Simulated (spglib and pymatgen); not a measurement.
```cif
data_Ge12Li8Tm12
_chemical_formula_sum 'Li8 Tm12 Ge12'
_space_group_name_H-M_alt 'Cmcm'
_space_group_IT_number 63
_space_group_name_Hall '-C 2c 2'
_cell_length_a 4.20182
_cell_length_b 10.96781
_cell_length_c 14.04484
_cell_angle_alpha 90.000
_cell_angle_beta 90.000
_cell_angle_gamma 90.000
loop_
_space_group_symop_operation_xyz
  'x, y, z'
  '-x, -y, -z'
  '-x, -y, z+1/2'
  'x, y, -z+1/2'
  'x, -y, -z'
  '-x, y, z'
  '-x, y, -z+1/2'
  'x, -y, z+1/2'
  'x+1/2, y+1/2, z'
  '-x+1/2, -y+1/2, -z'
  '-x+1/2, -y+1/2, z+1/2'
  'x+1/2, y+1/2, -z+1/2'
  'x+1/2, -y+1/2, -z'
  '-x+1/2, y+1/2, z'
  '-x+1/2, y+1/2, -z+1/2'
  'x+1/2, -y+1/2, z+1/2'
loop_
_atom_site_label
_atom_site_type_symbol
_atom_site_symmetry_multiplicity
_atom_site_Wyckoff_symbol
_atom_site_fract_x
_atom_site_fract_y
_atom_site_fract_z
_atom_site_occupancy
Li1 Li 8 f 0.00000 0.21925 0.58423 1
Tm1 Tm 8 f 0.00000 0.07434 0.11490 1
Tm2 Tm 4 c 0.00000 0.36174 0.25000 1
Ge1 Ge 8 f 0.00000 0.39767 0.04480 1
Ge2 Ge 4 c 0.00000 0.66432 0.25000 1
```

**Question.** List the strongest reflections for Cu Kα radiation (λ = 1.54184 Å).

**Answer.** Simulated powder pattern, Cu Kα, λ = 1.54184 Å (kinematic, ideal powder, no thermal factors, no anomalous dispersion; the 30 strongest lines at most, above 1 %, up to 2θ = 90°):

```json
[
 {"2θ (°)": "16.16", "I/Imax (%)": "18", "hkl": "(020)"},
 {"2θ (°)": "20.55", "I/Imax (%)": "11", "hkl": "(022)"},
 {"2θ (°)": "23.54", "I/Imax (%)": "36", "hkl": "(111)"},
 {"2θ (°)": "25.01", "I/Imax (%)": "20", "hkl": "(023)"},
 {"2θ (°)": "29.71", "I/Imax (%)": "8.4", "hkl": "(113)"},
 {"2θ (°)": "30.22", "I/Imax (%)": "16", "hkl": "(024)"},
 {"2θ (°)": "32.46", "I/Imax (%)": "25", "hkl": "(130)"},
 {"2θ (°)": "32.66", "I/Imax (%)": "20", "hkl": "(040)"},
 {"2θ (°)": "33.10", "I/Imax (%)": "54", "hkl": "(131)"},
 {"2θ (°)": "33.29", "I/Imax (%)": "7.9", "hkl": "(041)"},
 {"2θ (°)": "34.27", "I/Imax (%)": "100", "hkl": "(114)"},
 {"2θ (°)": "34.95", "I/Imax (%)": "11", "hkl": "(132)"},
 {"2θ (°)": "35.92", "I/Imax (%)": "25", "hkl": "(025)"},
 {"2θ (°)": "37.86", "I/Imax (%)": "30", "hkl": "(133)"},
 {"2θ (°)": "38.03", "I/Imax (%)": "7.7", "hkl": "(043)"},
 {"2θ (°)": "38.46", "I/Imax (%)": "12", "hkl": "(006)"},
 {"2θ (°)": "41.64", "I/Imax (%)": "8.7", "hkl": "(134)"},
 {"2θ (°)": "43.05", "I/Imax (%)": "30", "hkl": "(200)"},
 {"2θ (°)": "50.85", "I/Imax (%)": "11", "hkl": "(153)"},
 {"2θ (°)": "51.18", "I/Imax (%)": "7.8", "hkl": "(136)"},
 {"2θ (°)": "53.90", "I/Imax (%)": "11", "hkl": "(154)"},
 {"2θ (°)": "55.07", "I/Imax (%)": "9.4", "hkl": "(240)"},
 {"2θ (°)": "56.74", "I/Imax (%)": "8.3", "hkl": "(137)+(242)"},
 {"2θ (°)": "56.78", "I/Imax (%)": "8.6", "hkl": "(064)"},
 {"2θ (°)": "57.28", "I/Imax (%)": "13", "hkl": "(225)"},
 {"2θ (°)": "63.35", "I/Imax (%)": "9.8", "hkl": "(170)"},
 {"2θ (°)": "71.32", "I/Imax (%)": "9.5", "hkl": "(1 1 10)"},
 {"2θ (°)": "73.27", "I/Imax (%)": "11", "hkl": "(314)"},
 {"2θ (°)": "73.83", "I/Imax (%)": "7.9", "hkl": "(264)"},
 {"2θ (°)": "86.40", "I/Imax (%)": "8.3", "hkl": "(178)"}
]
```

Structure: Materials Project mp-1188157, relaxed with DFT. Analysis: spglib and pymatgen, 0.01 Å.
